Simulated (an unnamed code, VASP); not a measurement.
# AlN: VASP beside the unnamed code

Wanted: the spread between two codes on one cell, functional and k mesh.

Calculated with the unnamed code; plane waves, with VASP 6.6.1 beside it; band structure at PBE, band structure at r2SCAN and single point at LDA.

## Step 1: The starting structure

It takes space group P6_3mc (No. 186, hexagonal). The conventional cell has a = 3.111 Å, b = 3.111 Å, c = 4.978 Å, α = 90.00°, β = 90.00°, γ = 120.00°. Al has 4 N at 1.89 to 1.92 Å nearest. N has 4 Al at 1.89 to 1.92 Å nearest. Farther neighbours and most contacts between anions are not listed.

## Step 2: VASP: band structure, PBE

The same path points are solved in both programs, so levels can be compared one by one.

Lines of VASP's logs that name or quote its potential files are left out.

INCAR

```
SYSTEM = AlN
PREC = Accurate
ENCUT = 460
EDIFF = 1E-06
NELM = 100
ISMEAR = 0
SIGMA = 0.03
LREAL = .FALSE.
ALGO = Normal
GGA = PE
NBANDS = 22
LORBIT = 11
LWAVE = .FALSE.
LCHARG = .FALSE.
KPAR = 4
```

POSCAR

```
AlN
1.0
    3.1110000000      0.0000000000      0.0000000000
   -1.5555000000      2.6942050312      0.0000000000
    0.0000000000      0.0000000000      4.9780000000
Al N
2 2
Direct
    0.6666666667      0.3333333333      0.5000000000
    0.3333333333      0.6666666667      0.0000000000
    0.6666666667      0.3333333333      0.8850000000
    0.3333333333      0.6666666667      0.3850000000
```

KPOINTS

```
Automatic mesh
0
Gamma
8 8 4
0 0 0
```

KPOINTS_OPT

```
Line mode
10
Line-mode
Reciprocal
  0.00000000   0.00000000   0.00000000 GAMMA
  0.50000000   0.00000000   0.00000000 M

  0.50000000   0.00000000   0.00000000 M
  0.33333333   0.33333333   0.00000000 K

  0.33333333   0.33333333   0.00000000 K
  0.00000000   0.00000000   0.00000000 GAMMA

  0.00000000   0.00000000   0.00000000 GAMMA
  0.00000000   0.00000000   0.50000000 A

  0.00000000   0.00000000   0.50000000 A
  0.50000000   0.00000000   0.50000000 L

  0.50000000   0.00000000   0.50000000 L
  0.33333333   0.33333333   0.50000000 H

  0.33333333   0.33333333   0.50000000 H
  0.00000000   0.00000000   0.50000000 A

  0.50000000   0.00000000   0.50000000 L
  0.50000000   0.00000000   0.00000000 M

  0.33333333   0.33333333   0.00000000 K
  0.33333333   0.33333333   0.50000000 H
```

The projector-augmented-wave data sets are Al and N (PBE family, release 64).

Started as:

```console
mpirun -np 4 vasp_std
```

Numbers of over 12 decimals in the logs are rounded to 6 here.

Output:

```text
[banner, memory and clock lines left out]
running    4 mpi-ranks, on    1 nodes
 distrk:  each k-point on    1 cores,    4 groups
 distr:  one band on    1 cores,    1 groups

 POSCAR found type information on POSCAR AlN
 POSCAR found :  2 types and       4 ions
 LDA part: xc-table for (Slater+PW92), standard interpolation
 POSCAR, INCAR and KPOINTS ok, starting setup
 FFT: planning ... GRIDC
 FFT: planning ... GRID_SOFT
 FFT: planning ... GRID
 WAVECAR not read
 entering main loop
       N       E                     dE             d eps       ncg     rms          rms(c)
DAV:   1     0.276447746061E+02    0.27645E+02   -0.62407E+03  1328   0.585E+02
DAV:   2    -0.321280143349E+02   -0.59773E+02   -0.56378E+02  1684   0.144E+02
DAV:   3    -0.345062147157E+02   -0.23782E+01   -0.23640E+01  1656   0.262E+01
DAV:   4    -0.345201089833E+02   -0.13894E-01   -0.13893E-01  1506   0.227E+00
DAV:   5    -0.345203010275E+02   -0.19204E-03   -0.19204E-03  1662   0.267E-01    0.122E+01
DAV:   6    -0.297634080004E+02    0.47569E+01   -0.71644E+00  1532   0.168E+01    0.403E+00
DAV:   7    -0.297860857545E+02   -0.22678E-01   -0.62608E-01  1554   0.436E+00    0.304E+00
DAV:   8    -0.297800075183E+02    0.60782E-02   -0.58809E-02  1416   0.173E+00    0.873E-01
DAV:   9    -0.297735075446E+02    0.65000E-02   -0.84971E-03  1566   0.614E-01    0.293E-01
DAV:  10    -0.297740106096E+02   -0.50306E-03   -0.22049E-03  1512   0.245E-01    0.138E-01
DAV:  11    -0.297739553741E+02    0.55236E-04   -0.10169E-04  1590   0.672E-02    0.351E-02
DAV:  12    -0.297739583763E+02   -0.30022E-05   -0.93433E-06  1502   0.183E-02    0.684E-03
DAV:  13    -0.297739580128E+02    0.36346E-06   -0.25317E-06  1598   0.102E-02
   1 F= -.29773958E+02 E0= -.29773958E+02  d E =-.683291E-14
 Start KPOINTS_OPT (optional k-point list driver)
k-point batch [1-30\90]
       N       E                     dE             ncg
DAV:   1     0.222349763661E+04   -0.10061E+05     1320
DAV:   2     0.521492109014E+03   -0.17020E+04     1670
DAV:   3     0.448932485764E+03   -0.72560E+02     1638
DAV:   4     0.448475056621E+03   -0.45743E+00     1554
DAV:   5     0.448468326788E+03   -0.67298E-02     1626
DAV:   6     0.448468187376E+03   -0.13941E-03     1536
DAV:   7     0.448468184335E+03   -0.30404E-05     1474
DAV:   8     0.448468184078E+03   -0.25709E-06     1086
[...]
k-point batch [61-90\90]
       N       E                     dE             ncg
DAV:   1     0.211372815294E+04   -0.14655E+05     1320
DAV:   2     0.445080183835E+03   -0.16686E+04     1698
DAV:   3     0.383499981492E+03   -0.61580E+02     1662
DAV:   4     0.383099158044E+03   -0.40082E+00     1536
DAV:   5     0.383092968136E+03   -0.61899E-02     1638
DAV:   6     0.383092839772E+03   -0.12836E-03     1506
DAV:   7     0.383092836888E+03   -0.28837E-05     1524
DAV:   8     0.383092836727E+03   -0.16070E-06     1078
```

Parts of OUTCAR (step 2):

```text
ion  position               nearest neighbor table
   1  0.667  0.333  0.500-   4 1.89   4 1.89   4 1.89   3 1.92   2 3.07   2 3.07   2 3.07   2 3.07
                             2 3.07   2 3.07
   2  0.333  0.667  0.000-   3 1.89   3 1.89   3 1.89   4 1.92   1 3.07   1 3.07   1 3.07   1 3.07
                             1 3.07   1 3.07
   3  0.667  0.333  0.885-   2 1.89   2 1.89   2 1.89   1 1.92
   4  0.333  0.667  0.385-   1 1.89   1 1.89   1 1.89   2 1.92

  LATTYP: Found a hexagonal cell.
 ALAT       =     3.1110000000
 C/A-ratio  =     1.6001285760

 Subroutine GETGRP returns: Found 12 space group operations
 (whereof  6 operations were pure point group operations)

The static configuration has the point symmetry C_3v.
 The point group associated with its full space group is C_6v.

 Found     30 irreducible k-points:

   k-points           NKPTS =     30   k-points in BZ     NKDIM =     30   number of bands    NBANDS=     22

   dimension x,y,z NGX =    24 NGY =   24 NGZ =   36
   dimension x,y,z NGXF=    48 NGYF=   48 NGZF=   72

   ENCUT  =  460.0 eV  33.81 Ry    5.81 a.u.   5.44  5.44  8.71*2*pi/ulx,y,z

   NELECT =      16.0000    total number of electrons

 k-points in reciprocal lattice and weights: Automatic mesh
   0.00000000  0.00000000  0.00000000       0.004
   0.12500000 -0.00000000  0.00000000       0.023
   0.25000000 -0.00000000  0.00000000       0.023
   0.37500000 -0.00000000  0.00000000       0.023
   0.50000000 -0.00000000  0.00000000       0.012
   0.12500000  0.12500000  0.00000000       0.023
   0.25000000  0.12500000  0.00000000       0.047
   0.37500000  0.12500000  0.00000000       0.047
   0.25000000  0.25000000  0.00000000       0.023
[...]
0.25000000  0.25000000  0.50000000       0.023
   0.37500000  0.25000000  0.50000000       0.023

 average (electrostatic) potential at core
       1 -71.6525       2 -71.6525       3 -59.9211       4 -59.9211

 E-fermi :   6.3635

 k-point     1 :       0.0000    0.0000    0.0000
  band No.  band energies     occupation
    ...
      4       5.2726      2.00000
      5       5.2726      2.00000
      6       5.9251      2.00000
      7       5.9251      2.00000
      8       6.2197      2.00000
      9      10.3846      0.00000
     10      12.8379      0.00000
     11      16.8339      0.00000
     12      17.3099      0.00000
     13      17.3099      0.00000
    ...

 k-point     2 :       0.1250   -0.0000    0.0000
  band No.  band energies     occupation
    ...
      4       4.4092      2.00000
      5       5.0317      2.00000
      6       5.1089      2.00000
      7       5.8882      2.00000
      8       6.1252      2.00000
      9      11.2096      0.00000
     10      13.5693      0.00000
     11      15.9938      0.00000
     12      16.2453      0.00000
     13      17.8742      0.00000
    ...

 k-point     3 :       0.2500   -0.0000    0.0000
  band No.  band energies     occupation
    ...
      4       2.6930      2.00000
      5       3.6852      2.00000
      6       4.5696      2.00000
      7       5.7253      2.00000
      8       5.7730      2.00000
      9      12.3618      0.00000
     10      13.7679      0.00000
     11      14.3035      0.00000
     12      16.2030      0.00000
     13      17.7335      0.00000
    ...

  Total        1.0091924      1.0091924      0.5358234      0.0000000      0.0000000     -0.0000000
  in kB       38.7524366     38.7524366     20.5753243      0.0000000      0.0000000     -0.0000000
  external PRESSURE =      32.6933992 kB  Pullay stress =       0.0000000 kB

  energy-cutoff  :      460.00
  volume of cell :       41.72
      direct lattice vectors                 reciprocal lattice vectors
     3.111000000  0.000000000  0.000000000     0.321440051  0.185583500  0.000000000
    -1.555500000  2.694205031  0.000000000     0.000000000  0.371167000  0.000000000
     0.000000000  0.000000000  4.978000000     0.000000000  0.000000000  0.200883889

 POSITION                                       TOTAL-FORCE (eV/Angst)
 -----------------------------------------------------------------------------------
      1.55550      0.89807      2.48900         0.000000     -0.000000      0.181396
     -0.00000      1.79614      0.00000        -0.000000      0.000000      0.181396
      1.55550      0.89807      4.40553         0.000000     -0.000000     -0.181396
     -0.00000      1.79614      1.91653        -0.000000      0.000000     -0.181396
 -----------------------------------------------------------------------------------
    total drift:                               -0.000000      0.000000      0.001218

  FREE ENERGIE OF THE ION-ELECTRON SYSTEM (eV)
  ---------------------------------------------------
  free  energy   TOTEN  =       -29.7739580128 eV

  energy  without entropy=      -29.7739580128  energy(sigma->0) =      -29.77395801

 total charge
# of ion       s       p       d       tot
------------------------------------------
    1        0.369   0.441   0.000   0.809
    2        0.369   0.441   0.000   0.809
    3        1.227   2.632   0.000   3.860
    4        1.227   2.632   0.000   3.860
--------------------------------------------------
tot          3.192   6.146   0.000   9.338

[... 3 further parts left out ...]
```

The run ends at a pressure of 3.27 GPa, with forces up to 0.18 eV/Å.

## Step 3: unnamed code: band structure, PBE

The unnamed code runs on its default PAW (the set named soft_2) files.

The same cell, functional, mesh and smearing now go to the unnamed code, which takes its cutoff from its data sets.

input.yaml

```yaml
crystal:
  lattice:
    - [3.111, 0.0, 0.0]
    - [-1.5555, 2.6942050312, 0.0]
    - [0.0, 0.0, 4.978]
  atoms:
    - { symbol: Al, position: [0.6666666667, 0.3333333333, 0.5] }
    - { symbol: Al, position: [0.3333333333, 0.6666666667, 0.0] }
    - { symbol: "N", position: [0.6666666667, 0.3333333333, 0.885] }
    - { symbol: "N", position: [0.3333333333, 0.6666666667, 0.385] }
hamiltonian:
  xc: pbe
  pseudopotentials: { kind: paw }
kpoints:
  mp_grid: { grid: [8, 8, 4] }
  band_path:
    path:
      - [0.0, 0.0, 0.0]
      - [0.16667, 0.0, 0.0]
      - [0.33333, 0.0, 0.0]
      - [0.5, 0.0, 0.0]
      - [0.46296, 0.07407, 0.0]
      - [0.40741, 0.18519, 0.0]
      - [0.35185, 0.2963, 0.0]
      - [0.2963, 0.2963, 0.0]
      - [0.18519, 0.18519, 0.0]
      - [0.07407, 0.07407, 0.0]
      - [0.0, 0.0, 0.0]
      - [0.0, 0.0, 0.16667]
      - [0.0, 0.0, 0.33333]
      - [0.0, 0.0, 0.5]
      - [0.11111, 0.0, 0.5]
      - [0.33333, 0.0, 0.5]
      - [0.5, 0.0, 0.5]
      - [0.46296, 0.07407, 0.5]
      - [0.40741, 0.18519, 0.5]
      - [0.35185, 0.2963, 0.5]
      - [0.2963, 0.2963, 0.5]
      - [0.18519, 0.18519, 0.5]
      - [0.07407, 0.07407, 0.5]
      - [0.5, 0.0, 0.5]
      - [0.5, 0.0, 0.33333]
      - [0.5, 0.0, 0.16667]
      - [0.5, 0.0, 0.0]
      - [0.33333, 0.33333, 0.11111]
      - [0.33333, 0.33333, 0.27778]
      - [0.33333, 0.33333, 0.5]
    npoints: 1
scf:
  occupations: { method: gaussian, width: 0.03 }
  n_extra_bands: 8
output:
  forces: true
  stress: true
  eigenvalues: true
```

Started as:

```console
dft run input.yaml --threads 2 --pin off --max-ram 4608MiB --backend cpu --events-out ev --progress --plain --runs-dir out
```

Output:

```text
scf.n_extra_bands = 8 over 8 filled bands (N_el = 16.0): the run solves 16 bands
Engine: dft, aarch64-unknown-linux-gnu
Pseudopotentials: kind: paw
Pseudopotential: Al, paw, valence charge 3, recommended cutoff 420 eV (normal), Al.paw
Pseudopotential: N, paw, valence charge 5, recommended cutoff 420 eV (normal), N.paw
Functional definition: PBE
  parameter kappa = 0.804
  parameter beta = 0.066725
  exchange = pbe_x(kappa = kappa, mu = beta*pi^2/3)
  correlation = pbe_c(beta = beta)
Crystal: 4 atoms, lattice volume = 41.724 Å³
Basis set: ecut = 420 eV, 809 PW (Γ), exchange–correlation on 48×48×72 points (8 copies of the dense FFT grid, shifted against one another)
Bands: 16, of which v1, the nominal top of the filled ones, is band 8 counted from 1 (7 counted from 0)
Symmetry: 12 space group operations
Space group: P63mc (ITA 186), of the structure as read, at distance tolerance 3.5e-5 Å
k-points: 30 of 256 (time reversal used)
Non-local potential: Al, projectors of the file, l = 0: 2, l = 1: 2, l = 2: 1
Non-local potential: N, projectors of the file, l = 0: 2, l = 1: 2, l = 2: 1
PAW form: soft (Blöchl's): semilocal exchange-correlation on the pseudo side does not see the compensation charge
PAW one-centre angular grid: Al, 110 points (default); XC on 64 Gauss nodes
PAW one-centre angular grid: N, 110 points (default); XC on 64 Gauss nodes
Initial density: superposition of atomic densities (neutral atoms: chi_scale 0, normalization atom), corrected by the library's trained network
Initial wavefunctions: pseudopotential atomic-orbital guess
Functional: x = pbe(κ = 0.804, μ = 0.219515), c = pbe(β = 0.066725)
SCF iter   1: F=—  HF=-1848.494167 eV  |F-HF|=—  |Δ(HF+E_count)|=         —  Δρ=8.41e-4  dr2=1.45e-4  ethr=1.77e-3  ⟨swp⟩=5.7  Hψ=2820  notcnv=0  defer=8
preconditioner: auto → none  [insulator: Δε(μ)=4.150 eV  Ē_g=15.390 eV  σ=0.030 eV  W_gap=1.00  n_scr=2 (ndim 8)  ℏωp=23.0 eV  f_vac=0.000  D(μ)=0.00/eV (n_scr^D=0)  ε∞_Penn≈3.2]
SCF iter   2: F=—  HF=-1848.494458 eV  |F-HF|=—  |Δ(HF+E_count)|=   2.91e-4  Δρ=4.16e-4  dr2=2.77e-5  ethr=9.06e-7  ⟨swp⟩=2.4  Hψ=898  notcnv=0  defer=36
SCF iter   3: F=—  HF=-1848.494381 eV  |F-HF|=—  |Δ(HF+E_count)|=   7.78e-5  Δρ=4.75e-5  dr2=3.40e-7  ethr=1.73e-7  ⟨swp⟩=2.0  Hψ=616  notcnv=0  defer=36
iter 4 did not close the SCF: its close was put off for the readings that it lacked (scf_convergence_deferred on its scf_iter line)
SCF iter   4: F=-1848.494381 eV  HF=-1848.494381 eV  |F-HF|=1.19e-8  |Δ(HF+E_count)|=   5.69e-7  Δρ=9.19e-6  dr2=1.69e-8  ethr=2.13e-9  ⟨swp⟩=2.8  Hψ=671  notcnv=0  defer=36
iter 5 did not close the SCF: its close was put off for the readings that it lacked (scf_convergence_deferred on its scf_iter line)
SCF iter   5: F=-1848.494381 eV  HF=-1848.494381 eV  |F-HF|=2.00e-11  |Δ(HF+E_count)|=   1.37e-8  Δρ=2.10e-6  dr2=7.38e-10  ethr=1.06e-10  ⟨swp⟩=3.0  Hψ=693  notcnv=0  defer=36
SCF iter   6: F=-1848.494381 eV  HF=-1848.494381 eV  |F-HF|=2.73e-12  |Δ(HF+E_count)|=  1.00e-10  Δρ=2.85e-7  dr2=1.23e-11  ethr=4.61e-12  ⟨swp⟩=4.5  Hψ=2063  notcnv=0
SCF 1 converged in 6 iterations: F = -1848.494381 eV  dr2 = 1.23e-11
  greatest PAW one-centre occupation: 0.788 electrons in one spin orbital (limit 2), on the N atom at site 3 (counted from 0), in its partial waves of l = 0
NSCF: frozen V_eff on 30 k-points
SCF converged after 6 iterations
Free energy (F): -1848.494381 eV
Harris-Foulkes:  -1848.494381 eV  (|F-HF|=2.73e-12)
Internal energy: -1848.494381 eV  (E = F + TS)
E sigma→0 (E₀):  -1848.494381 eV
Fermi energy:    9.296724 eV
--- Per-component energies (eV) ---
  E_band       = 30.636456
  E_kinetic    = 319.112507
  E_local      = -447.910723  (includes V_loc(G=0)·N_el)
  E_nonlocal   = 110.866701
  E_hartree    = 155.587506
  E_xc         = -203.773278
  E_vxc        = -216.057314  (∫ρ·V_xc dr)
  E_paw        = -1190.342329  (= ΣΔE_a)
  E_vpaw       = -46.549931  (= ΣTr[D̂ρ^β])
  E_aug_tail   = 0.000194  (compensation charges beyond the density's cutoff)
  E_ewald      = -592.034960
  E_smearing   = -0.000000  (= −TS)
  E_closure    = -0.000000  (closes the sum)
  Σ components = -1848.494381   (vs F -1848.494381, Δ=0.00e0)
--- Forces (eV/Å), atoms counted from 1 ---
  atom   1  Al    -0.00000000     0.00000000     0.18025289
  atom   2  Al    -0.00000000    -0.00000000     0.18025289
  atom   3  N      0.00000000    -0.00000000    -0.18027469
  atom   4  N     -0.00000000     0.00000000    -0.18027469
  max |Σ_I F_I| component: 4.36e-5 eV/Å
--- Stress (GPa, compression-positive) ---
        4.671668      -0.000000      -0.000000
        0.000000       4.671668       0.000000
        0.000000       0.000000       2.801071
  P = ⅓ Tr σ = 4.0481 GPa (40.481 kbar)
--- Band table (eV; the first three rows and the last of 30) ---
  k-point 0: bands = [... 4 lower, 6.2752, 6.9253, 6.9253, 7.2198, 11.3737, 13.8414, 17.8241, 18.3177, ... 4 higher]
  k-point 1: bands = [... 4 lower, 6.3657, 6.3657, 6.8252, 6.8252, 12.3483, 13.9632, 17.4794, 18.2879, ... 4 higher]
  k-point 2: bands = [... 4 lower, 6.5905, 6.5905, 6.5905, 6.5905, 13.6560, 13.6560, 17.5114, 17.5114, ... 4 higher]
  k-point 29: bands = [... 4 lower, 3.6609, 3.6609, 6.3609, 6.3609, 14.0391, 14.0391, 15.6133, 15.6133, ... 4 higher]
```

It took 1.5 s on 2 threads of Arm Neoverse V2, shared host; peak memory 0.27 GiB; 2.8 s of CPU time.

## Step 4: Differences

Known differences besides the PAW data sets themselves: the cutoff is 420 eV in the unnamed code and 460 eV in VASP; VASP leaves aspherical gradient terms in its spheres out (LASPH is not set), the unnamed code keeps them. Total energies have different zeros and are not compared.

Both answers:

```
                     quantity  unnamed  VASP  difference
               pressure (GPa)    4.05   3.27       +0.78
gap over the path points (eV)   4.154  4.165      -0.011
```

Forces (eV/Å; atoms numbered as in POSCAR):

```
atom       unnamed x, y, z          VASP x, y, z
 Al1   0.000, 0.000, 0.180   0.000, 0.000, 0.181
 Al2   0.000, 0.000, 0.180   0.000, 0.000, 0.181
  N3  0.000, 0.000, -0.180  0.000, 0.000, -0.181
  N4  0.000, 0.000, -0.180  0.000, 0.000, -0.181
```

Levels at points of the path, from each program's valence-band top (eV; 4 filled, then empty):

```
k (reciprocal lattice)                                 unnamed                                    VASP
     0.000 0.000 0.000  -0.94 -0.29 -0.29 0.00 4.15 6.62 10.60  -0.95 -0.29 -0.29 0.00 4.17 6.62 10.61
     0.167 0.000 0.000  -1.57 -1.33 -0.37 -0.18 5.42 7.68 9.16  -1.57 -1.34 -0.37 -0.18 5.43 7.67 9.17
     0.333 0.000 0.000  -3.39 -1.92 -0.88 -0.63 6.20 6.67 7.91  -3.39 -1.92 -0.89 -0.63 6.19 6.67 7.92
     0.500 0.000 0.000  -3.37 -2.16 -1.79 -0.77 5.78 5.79 8.13  -3.38 -2.17 -1.80 -0.77 5.77 5.79 8.13
     0.463 0.074 0.000  -3.32 -2.38 -1.81 -0.96 5.75 6.09 8.27  -3.33 -2.39 -1.81 -0.97 5.75 6.09 8.27
     0.407 0.185 0.000  -3.22 -3.06 -1.92 -1.74 5.44 7.31 8.90  -3.23 -3.06 -1.93 -1.75 5.44 7.31 8.90
     0.352 0.296 0.000  -3.81 -2.60 -2.47 -2.23 5.08 8.23 9.47  -3.82 -2.60 -2.48 -2.23 5.07 8.24 9.48
     0.296 0.296 0.000  -3.54 -2.87 -2.35 -2.00 5.18 8.14 9.32  -3.54 -2.87 -2.35 -2.00 5.18 8.15 9.33
     0.185 0.185 0.000  -3.70 -2.00 -1.16 -0.76 7.02 7.07 8.40  -3.71 -2.01 -1.16 -0.77 7.02 7.07 8.41
     0.074 0.074 0.000  -1.47 -0.92 -0.39 -0.10 5.02 7.41 9.78  -1.47 -0.92 -0.39 -0.10 5.03 7.41 9.79
```

The forces differ by 0.7 meV/Å r.m.s., which is 0.6 % of the r.m.s. force of 0.10 eV/Å (both taken over all components). Among the levels compared (up to four filled and three empty ones at each point), filled levels agree within 9 meV and empty ones within 13 meV. The unnamed code's pressure holds a Pulay correction of 0.50 GPa; VASP's holds none.

## Step 5: unnamed code: band structure, r2SCAN

The same path points are solved in both programs, so levels can be compared one by one.

input.yaml: that of step 3 with these lines changed.

```diff
@@ -11,3 +11,3 @@
 hamiltonian:
-  xc: pbe
+  xc: r2scan
   pseudopotentials: { kind: paw }
```

Output:

```text
[...]
Crystal: 4 atoms, lattice volume = 41.724 Å³
Basis set: ecut = 500 eV, 1087 PW (Γ), exchange–correlation on 96×96×160 points (64 copies of the dense FFT grid, shifted against one another)
Bands: 16, of which v1, the nominal top of the filled ones, is band 8 counted from 1 (7 counted from 0)
Symmetry: 12 space group operations
[...]
k-points: 30 of 256 (time reversal used)
[...]
k-point 0: bands = [... 4 lower, 5.9855, 6.6522, 6.6522, 6.9622, 11.7599, 14.4008, 18.5283, 18.9129, ... 4 higher]
  k-point 1: bands = [... 4 lower, 6.0783, 6.0783, 6.5497, 6.5497, 12.7432, 14.5044, 18.1680, 18.8717, ... 4 higher]
  k-point 2: bands = [... 4 lower, 6.3091, 6.3091, 6.3091, 6.3091, 14.1245, 14.1245, 18.2060, 18.2060, ... 4 higher]
  k-point 29: bands = [... 4 lower, 3.3519, 3.3519, 6.0806, 6.0806, 14.4935, 14.4935, 16.1579, 16.1579, ... 4 higher]
[key lines of the parts left out:]
SCF converged after 7 iterations
Free energy (F): -1856.967012 eV
Fermi energy:    9.361057 eV
P = ⅓ Tr σ = -0.6039 GPa (-6.039 kbar)
```

It took 3.4 s on 2 threads; peak memory 0.37 GiB; 6.5 s of CPU time.

(Continued in part 2 of 2.)

[Lines on the potential files, build, host, timing and source positions are cut from VASP's logs without a mark.]

[Logs are printed without paths, hosts, clocks, repeated set-up lines and the standing remarks that a program may print on its own settings, such as how far it seeks lower states.]

[Hosts, paths, dates, database ids (printed as entryN), source tags and the programs' standing remarks are cut or masked in the printed files.]
